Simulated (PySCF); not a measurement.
Gas-phase reaction: 2 SbH3 + C4H6 (butadiene) = 2 Sb + 4 CH3

Computed with PySCF and rigid-rotor harmonic-oscillator thermochemistry at 1 bar. † marks an energy on the PBE0/def2-TZVP geometry and frequencies; other levels use their own. CCSD(T) freezes the core. Open shells (unrestricted): Sb (multiplicity 4), CH3 (multiplicity 2); the rest are closed-shell singlets. Sb: scalar-relativistic def2 core potential, no spin-orbit coupling. CCSD(T) isn't extrapolated to the basis-set limit.

```json
[
 {"level": "CCSD(T)/def2-TZVPP†", "ΔH°(298 K), kJ": "702"},
 {"level": "HF/def2-TZVP†", "ΔH°(298 K), kJ": "204"},
 {"level": "M06-2X/def2-TZVP†", "ΔH°(298 K), kJ": "591"},
 {"level": "PBE/def2-SVP", "ΔH°(298 K), kJ": "(withheld)"},
 {"level": "PBE/def2-TZVP†", "ΔH°(298 K), kJ": "776"},
 {"level": "PBE0/def2-QZVP†", "ΔH°(298 K), kJ": "707"},
 {"level": "r2SCAN/def2-TZVP†", "ΔH°(298 K), kJ": "(withheld)"},
 {"level": "LDA/def2-TZVP†", "ΔH°(298 K), kJ": "(withheld)"},
 {"level": "ωB97M-V/def2-TZVP†", "ΔH°(298 K), kJ": "747"},
 {"level": "ωB97X-V/def2-TZVP†", "ΔH°(298 K), kJ": "(withheld)"}
]
```

Question: What belongs in the gaps?

Answer: 
- PBE/def2-SVP, ΔH°(298 K), kJ: 801
- r2SCAN/def2-TZVP†, ΔH°(298 K), kJ: 669
- LDA/def2-TZVP†, ΔH°(298 K), kJ: 1040
- ωB97X-V/def2-TZVP†, ΔH°(298 K), kJ: 790
